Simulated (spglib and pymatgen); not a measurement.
# Ba(GdSe₂)₂ structure problem

Consider the following.

```xyz
28
Lattice="12.8732 0.0000 0.0000 0.0000 4.2502 0.0000 0.0000 0.0000 15.2958" Properties=species:S:1:pos:R:3 pbc="T T T"
Ba     3.3191     1.0626    12.8044
Ba     9.5541     3.1877     2.4914
Ba     3.1175     3.1877     5.1565
Ba     9.7557     1.0626    10.1393
Gd    12.0078     1.0626    13.6275
Gd     0.8655     3.1877     1.6683
Gd     7.3021     3.1877     5.9796
Gd     5.5711     1.0626     9.3162
Gd    11.8546     1.0626     6.1049
Gd     1.0187     3.1877     9.1910
Gd     7.4553     3.1877    13.7528
Gd     5.4180     1.0626     1.5430
Se     9.1085     1.0626     5.1005
Se     3.7648     3.1877    10.1953
Se    10.2014     3.1877    12.7485
Se     2.6718     1.0626     2.5474
Se     8.0642     1.0626     0.3723
Se     4.8091     3.1877    14.9235
Se    11.2457     3.1877     8.0202
Se     1.6276     1.0626     7.2756
Se     0.2933     1.0626    10.9679
Se    12.5800     3.1877     4.3280
Se     6.1434     3.1877     3.3200
Se     6.7299     1.0626    11.9759
Se    11.8069     1.0626     1.1868
Se     1.0663     3.1877    14.1090
Se     7.5029     3.1877     8.8347
Se     5.3703     1.0626     6.4611
```

Problem. Determine the space group and list the independent atoms.

Solution. Orthorhombic, point group mmm, Pearson symbol oP28; the primitive cell holds 28 atoms. Sites, in one of the equivalent choices of origin:

Space group Pnma (No. 62); a = 12.8732 Å, b = 4.2502 Å, c = 15.2958 Å, α = β = γ = 90.00°

```json
[
 {"atom": "Ba", "site": "4c", "symmetry": ".m.", "x": "0.2422", "y": "0.7500", "z": "0.3371"},
 {"atom": "Gd", "site": "4c", "symmetry": ".m.", "x": "0.0672", "y": "0.7500", "z": "0.1091"},
 {"atom": "Gd", "site": "4c", "symmetry": ".m.", "x": "0.4209", "y": "0.2500", "z": "0.1009"},
 {"atom": "Se", "site": "4c", "symmetry": ".m.", "x": "0.2075", "y": "0.2500", "z": "0.1665"},
 {"atom": "Se", "site": "4c", "symmetry": ".m.", "x": "0.1264", "y": "0.2500", "z": "0.4757"},
 {"atom": "Se", "site": "4c", "symmetry": ".m.", "x": "0.0228", "y": "0.2500", "z": "0.7170"},
 {"atom": "Se", "site": "4c", "symmetry": ".m.", "x": "0.4172", "y": "0.2500", "z": "0.4224"}
]
```

The structure is the DFT-relaxed one (GGA, GGA+U or r2SCAN) of Materials Project entry mp-1194410. By spglib and pymatgen, symprec 0.01 Å.
